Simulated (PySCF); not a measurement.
Gas-phase reaction: BH2 + C4H8 (cis-2-butene) ⇌ B(CH3)3 + CH

Energies from PySCF, thermal terms from the rigid-rotor harmonic-oscillator model, ideal gas at 1 bar. S°(298 K) at PBE0/def2-TZVP differs from the NASA 1993 table for BH2 (+14 J/mol/K), C4H8 (cis-2-butene) (-6 J/mol/K); whether the harmonic model or the table's entry is off was not settled. † marks an energy on the PBE0/def2-TZVP geometry and frequencies; other levels use their own. 6-31G* has spherical d functions here. Open shells (unrestricted): BH2 (multiplicity 2), CH (multiplicity 2, electronic degeneracy 4); the rest are closed-shell singlets. Spin-orbit splitting is ignored; it lowers the true energy and changes the entropy of CH. B3LYP is the form with VWN-RPA correlation. Methyl groups turn as free rotors in B(CH3)3. The harmonic model lacks anharmonicity and excited electronic states, which grow with temperature; levels with a mode under 35 cm⁻¹ are left out. Internal rotation in C4H8 (cis-2-butene) is treated as a harmonic vibration of one conformer, which makes the entropy rough. Warning, spin contamination: CH (B3LYP/def2-TZVP†, M06-2X/def2-TZVP†, PBE/def2-SVP, PBE0/def2-QZVP†, PBE0/def2-SVP†, PBE0/def2-TZVP, LDA/def2-TZVP†, ωB97M-V/def2-TZVP†, ωB97X-V/def2-TZVP†).

```tsv
level	ΔE electronic, kJ	ΔH°(298 K), kJ	ΔS°(298 K), J/K	ΔG°(2500 K), kJ
B3LYP/6-31G*	188	178	11	158
B3LYP/def2-TZVP†	176	167	11	147
M06-2X/def2-TZVP†	181	171	11	151
PBE/def2-SVP	206	197	11	176
PBE0/def2-QZVP†	183	174	11	154
PBE0/def2-SVP†	192	182	11	162
PBE0/def2-TZVP	184	175	11	155
LDA/def2-TZVP†	226	217	11	197
ωB97M-V/def2-TZVP†	161	152	11	132
ωB97X-V/def2-TZVP†	166	156	11	137
```
ΔH° is lowest at ωB97M-V/def2-TZVP† and highest at LDA/def2-TZVP†. No reference value is set beside these.
